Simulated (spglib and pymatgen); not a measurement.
# YRh2: a form to analyse

A powder of YRh₂ is cubic.

Simulated powder pattern, Cu Kα, λ = 1.54184 Å (kinematic, ideal powder, no thermal factors, no anomalous dispersion; the 18 strongest lines at most, above 1 %, up to 2θ = 90°):

```csv
2θ (°),I/Imax (%)
20.49,12
33.77,22
39.83,100
41.68,45
48.51,7.0
53.18,2.5
60.41,8.1
64.50,31
71.03,27
74.82,1.7
81.01,3.5
84.66,11
85.87,16
```

**Question.** Assign Miller indices and find the cell.

**Answer.** With 1/d² = (h² + k² + l²)/a², the values of sin²θ stand in the ratios 3 : 8 : 11 : 12 : 16 : 19 : 24 : 27 : 32 : 35 : 40 : 43 : 44. Centring F, a = 7.5070 Å, b = 7.5070 Å, c = 7.5070 Å, α = 90.00°, β = 90.00°, γ = 90.00°. Lines: 20.49° (111), 33.77° (220), 39.83° (311), 41.68° (222), 48.51° (400), 53.18° (331), 60.41° (422), 64.50° (511)+(333), 71.03° (440), 74.82° (531), 81.01° (620), 84.66° (533), 85.87° (622). The structure behind the pattern has space group Fd-3m, origin choice 1 (No. 227); the lines alone need not fix it.

Structure: Materials Project mp-921, relaxed with DFT. Worked out with spglib and pymatgen to 0.01 Å.
